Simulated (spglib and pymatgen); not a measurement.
SrSeO3 in Pnma

Space group Pnma (No. 62); a = 12.5197 Å, b = 5.4764 Å, c = 4.4702 Å, α = 90.00°, β = 90.00°, γ = 90.00°

```tsv
atom	site	symmetry	x	y	z
Sr	4c	.m.	0.1500	0.7500	0.0269
Se	4c	.m.	0.0785	0.2500	0.4971
O	8d	1	0.1645	0.0096	0.5322
O	4c	.m.	0.0550	0.2500	0.1212
```

Problem. Do the factor-group analysis of the Γ-point phonons.

Solution. Point group mmm, 20 atoms in the primitive cell, 60 modes. Γ = 9Ag + 6B1g + 9B2g + 6B3g + 6Au + 9B1u + 6B2u + 9B3u. Acoustic: B1u + B2u + B3u. IR active: 8B1u + 5B2u + 8B3u. Raman active: 9Ag + 6B1g + 9B2g + 6B3g. Silent: 6Au. (Labels as in phonopy's character tables, standard setting.)

Structure: Materials Project mp-555098, relaxed with DFT. By spglib and pymatgen, symprec 0.01 Å.
